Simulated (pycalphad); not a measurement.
CALPHAD calculation (pycalphad, COST 507 light-alloy database (1999)), 1 atm. No gas phase is included, though pure Mg would boil below 1650 K. The data set is of 1999 and partly superseded. Not assessed as a whole: an extrapolation from subsystems, which can miss ternary compounds. Diffusion is slow at the low end, where real alloys seldom reach equilibrium.

Problem. How does the equilibrium phase assembly of Mg-1.667Al-21.44Cu-0.5355Cr (wt.%) change on cooling from 1650 K to 350 K?

Solution. 
| T (K) | phases above | phases below |
|---|---|---|
| 830.9 | BCC_A2 + LIQUID | BCC_A2 + HCP_A3 + LIQUID |
| 779.1 | BCC_A2 + HCP_A3 + LIQUID | BCC_A2 + HCP_A3 + LAVES_C15 + LIQUID |
| 754.3 | BCC_A2 + HCP_A3 + LAVES_C15 + LIQUID | BCC_A2 + CUMG2 + HCP_A3 + LAVES_C15 |
| 511.1 | BCC_A2 + CUMG2 + HCP_A3 + LAVES_C15 | ALCR2 + CUMG2 + HCP_A3 + LAVES_C15 |
Changes were sought between steps of 25 K, so a narrower field can be missed. At the top of the range, 1650 K, the alloy is not yet fully liquid: it holds LIQUID + BCC_A2.

Database names, with the compositions (at.%) that they take in these runs: LAVES_C15: Cu 45-47 Mg 33 Al 19-22; CUMG2: Mg 67 Cu 33; ALCR2: Cr 67 Al 33. BCC_A2 is bcc; HCP_A3 is hcp.
